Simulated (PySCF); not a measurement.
Gas-phase reaction: 2 SiSe + 3 O2 ⇌ 2 SeO2 + 2 SiO

Method: PySCF energies plus ideal-gas RRHO corrections (1 bar). † marks an energy on the PBE0/def2-TZVP geometry and frequencies; other levels use their own. CCSD(T) freezes the core. Open shells (unrestricted): O2 (multiplicity 3); the rest are closed-shell singlets. B3LYP is the form with VWN-RPA correlation. Se: all electrons, no relativistic terms. CCSD(T) isn't extrapolated to the basis-set limit; its ΔH°(298 K) is -465.4 kJ in def2-SVP and -684.3 kJ in def2-TZVPP. The harmonic model lacks anharmonicity and excited electronic states, which grow with temperature; levels with a mode under 35 cm⁻¹ are left out. Warning, large T1 diagnostic: SeO2, SiO (CCSD(T)/def2-TZVPP†).

ΔH° and ΔS° at 298 K: B3LYP/def2-TZVP† -616 kJ, -139 J/K; BLYP/def2-TZVP† -678 kJ, -139 J/K; CCSD(T)/def2-TZVPP† -684 kJ, -139 J/K; PBE/def2-SVP -509 kJ, -137 J/K; PBE0/def2-SVP† -390 kJ, -139 J/K.

Problem. With the heat capacities included, give log10 K (1 bar) at 500, 800, 1600, 1800, 2500 K from B3LYP/def2-TZVP†, BLYP/def2-TZVP†, CCSD(T)/def2-TZVPP†, PBE/def2-SVP, PBE0/def2-SVP†.

Solution. 
| T (K) | B3LYP/def2-TZVP† | BLYP/def2-TZVP† | CCSD(T)/def2-TZVPP† | PBE/def2-SVP | PBE0/def2-SVP† |
|---|---|---|---|---|---|
| 500 | 57.0 | 63.5 | 64.2 | 46.0 | 33.5 |
| 800 | 32.9 | 36.9 | 37.4 | 26.0 | 18.1 |
| 1600 | 12.8 | 14.9 | 15.1 | 9.5 | 5.5 |
| 1800 | 10.6 | 12.4 | 12.6 | 7.7 | 4.1 |
| 2500 | 5.7 | 7.0 | 7.1 | 3.6 | 0.9 |
